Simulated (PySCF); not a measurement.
Gas-phase reaction: SiH + SiH3 + 2 SiHCl3 = 2 H3SiSiCl3

Computed with PySCF (xtb for GFN2) and rigid-rotor harmonic-oscillator thermochemistry at 1 bar. † marks an energy on the PBE0/def2-TZVP geometry and frequencies; other levels use their own. MP2 and CCSD(T) freeze the core. 6-31G* has spherical d functions here. Open shells (unrestricted): SiH (multiplicity 2, electronic degeneracy 4), SiH3 (multiplicity 2); the rest are closed-shell singlets. GFN2 has no spin-polarisation term. Spin-orbit splitting is ignored; it lowers the true energy and changes the entropy of SiH. B3LYP is the form with VWN-RPA correlation. H3SiSiCl3: computed as isolated molecules; such fragments, hydroxides, amides, oligomers or adducts are transient or little studied in the gas. MP2 isn't extrapolated to the basis-set limit; its ΔH°(298 K) is -456.7 kJ in def2-SVP and -487.3 kJ in def2-TZVPP. CCSD(T) isn't extrapolated to the basis-set limit. The harmonic model lacks anharmonicity and excited electronic states, which grow with temperature; levels with a mode under 35 cm⁻¹ are left out. Internal rotation in H3SiSiCl3 is treated as a harmonic vibration of one conformer, which makes the entropy rough.

| level | ΔE electronic, kJ | ΔH°(298 K), kJ | ΔS°(298 K), J/K | ΔG°(1800 K), kJ |
|---|---|---|---|---|
| B3LYP/6-31G* | -471 | -455 | -295 | 39 |
| B3LYP/def2-TZVP† | -462 | -446 | -291 | 39 |
| CCSD(T)/def2-SVP† | -456 | -440 | -291 | 45 |
| GFN2-xTB | -461 | -446 | -268 | 0 |
| HF/6-31G* | -376 | -359 | -300 | 144 |
| MP2/def2-SVP† | -472 | -457 | -291 | 29 |
| PBE/def2-SVP | -507 | -492 | -291 | -7 |
| PBE0/def2-SVP† | -504 | -489 | -291 | -3 |
| r2SCAN/def2-TZVP† | -504 | -488 | -291 | -3 |
| LDA/def2-TZVP† | -579 | -564 | -291 | -78 |
ΔH° is lowest at LDA/def2-TZVP† and highest at HF/6-31G*. No reference value is set beside these.
